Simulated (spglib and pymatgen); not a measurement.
**MnAu2 in I4/mmm**

```cif
data_Au4Mn2
_chemical_formula_sum 'Mn2 Au4'
_space_group_name_H-M_alt 'I4/mmm'
_space_group_IT_number 139
_space_group_name_Hall '-I 4 2'
_cell_length_a 3.38824
_cell_length_b 3.38824
_cell_length_c 8.75531
_cell_angle_alpha 90.000
_cell_angle_beta 90.000
_cell_angle_gamma 90.000
loop_
_atom_site_label
_atom_site_type_symbol
_atom_site_symmetry_multiplicity
_atom_site_Wyckoff_symbol
_atom_site_fract_x
_atom_site_fract_y
_atom_site_fract_z
_atom_site_occupancy
Mn1 Mn 2 a 0.00000 0.00000 0.00000 1
Au1 Au 4 e 0.00000 0.00000 0.33967 1
```

### Question
How many optical modes are there at Γ, of which symmetry, and which show in IR and Raman spectra?

### Answer
Point group 4/mmm, 3 atoms in the primitive cell, 9 modes. Γ = A1g + Eg + 2A2u + 2Eu. Acoustic: A2u + Eu. IR active: A2u + Eu. Raman active: A1g + Eg. Silent: none. (Labels as in phonopy's character tables, standard setting.)

### Question
Can this crystal be polar, piezoelectric or chiral, and how many independent tensor components has it?

### Answer
```
Item                                                                                   Result
------------------------  -------------------------------------------------------------------
Point group                                                                             4/mmm
Centre of inversion                                                                       yes
Chiral (Sohncke) group                                                                     no
Spontaneous polarisation                                                            forbidden
Dielectric tensor                                       2 independent; non-zero ε11, ε22, ε33
Piezoelectric tensor                                                                 all zero
Elastic tensor            6 independent; non-zero C11, C12, C13, C22, C23, C33, C44, C55, C66
```

(Cartesian frame: a along x, b in the xy plane; Voigt indices.)

The structure is the DFT-relaxed one (GGA, GGA+U or r2SCAN) of Materials Project entry mp-11252. (spglib and pymatgen; tolerance 0.01 Å.)
